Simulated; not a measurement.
# How far to go with the k-point mesh: SrTe (I4mm, 2 atoms in the cell)

```
SrTe
1.0
    0.00000     3.33999     3.33999
    3.33999     0.00000     3.33999
    3.33999     3.33999     0.00000
Sr Te
1 1
Direct
  0.00749   0.00749   0.99251
  0.50000   0.50000   0.50000
```

Method: PBE (plane waves, PAW).

Base settings: basis.ecutwfc = 420 eV; kpoints.mp_grid.grid = 7 7 7; hamiltonian.xc = pbe; hamiltonian.pseudopotentials = {kind: paw} (the program's default PAW files); scf.occupations.method = fermi_dirac; scf.occupations.width = 0.05 eV.

The second cell is the first with its lattice scaled by 0.98.

Only quantities that move along the ladder and can be compared are tabulated.

The count of work is k-points × plane waves × bands × iterations; it is no time. Core times come from one kind of shared machine, to one figure; runs under 30 s give none.

The starting cell has typed, rounded lattice constants, without a prior relaxation at this level. Its lattice was rescaled by up to half a per cent. One atom was moved a little off its site on purpose. Spin-orbit coupling is off. The program's pressure includes its estimate of the finite-basis (Pulay) stress.

| kpoints.mp_grid.grid | free energy less the last step's (meV/atom) | energy of the compressed cell less the first (meV/atom) | pressure (GPa) | largest difference of a force vector from the last step's (eV/Å) | gap on the mesh (eV) | count of work / last | core time / last (rough) |
|---|---|---|---|---|---|---|---|
| 2 2 2 | 297.47 | 55.27 | 2.68 | 0.100 | 1.607 | 0.0073 | – |
| 3 3 3 | 36.34 | 29.05 | 0.94 | 0.018 | 1.999 | 0.011 | – |
| 4 4 4 | 6.93 | 25.09 | 0.68 | 0.005 | 1.738 | 0.024 | – |
| 5 5 5 | 1.60 | 24.17 | 0.63 | 0.001 | 1.846 | 0.033 | – |
| 6 6 6 | 0.41 | 23.91 | 0.61 | 0.000 | 1.744 | 0.055 | – |
| 7 7 7 | 0.11 | 23.83 | 0.61 | 0.000 | 1.798 | 0.073 | – |
| 8 8 8 | 0.03 | 23.81 | 0.60 | 0.000 | 1.745 | 0.11 | – |
| 9 9 9 | 0.01 | 23.80 | 0.60 | 0.000 | 1.777 | 0.14 | – |
| 10 10 10 | 0.00 | 23.80 | 0.60 | 0.000 | 1.745 | 0.19 | – |
| 11 11 11 | 0.00 | 23.79 | 0.60 | 0.000 | 1.766 | 0.23 | – |
| 12 12 12 | 0.00 | 23.79 | 0.60 | 0.000 | 1.745 | 0.30 | – |
| 14 14 14 | 0.00 | 23.79 | 0.60 | 0.000 | 1.745 | 0.44 | 0.5 |
| 15 15 15 | 0.00 | 23.79 | 0.60 | 0.000 | 1.757 | 0.52 | 0.5 |
| 17 17 17 | 0.00 | 23.79 | 0.60 | 0.000 | 1.754 | 0.74 | 0.7 |
| 19 19 19 | 0.00 | 23.79 | 0.60 | 0.000 | 1.752 | 1.0 | 1 |

Coarsest kpoints.mp_grid.grid that holds the energy of the compressed cell less the first within 0.2 meV/atom of the last step, with all finer ones: 6 6 6, at 0.055 of the last step's count of work; the step before is off by 0.38 meV/atom.

Coarsest kpoints.mp_grid.grid that holds the pressure within 0.2 GPa of the last step, with all finer ones: 4 4 4, at 0.024 of the last step's count of work; the step before is off by 0.34 GPa.

Coarsest kpoints.mp_grid.grid that holds the forces within 0.02 eV/Å of the last step, with all finer ones: 3 3 3, at 0.011 of the last step's count of work; the step before is off by 0.100 eV/Å.

The energy difference between the two cells stays within 1 meV/atom of the last step's from 5 5 5 on, the total only from 6 6 6 on: much of the error is common to both cells and cancels.

The gap on the mesh jumps up and down from mesh to mesh; it is no smooth measure of convergence.

Keys are those of the program.
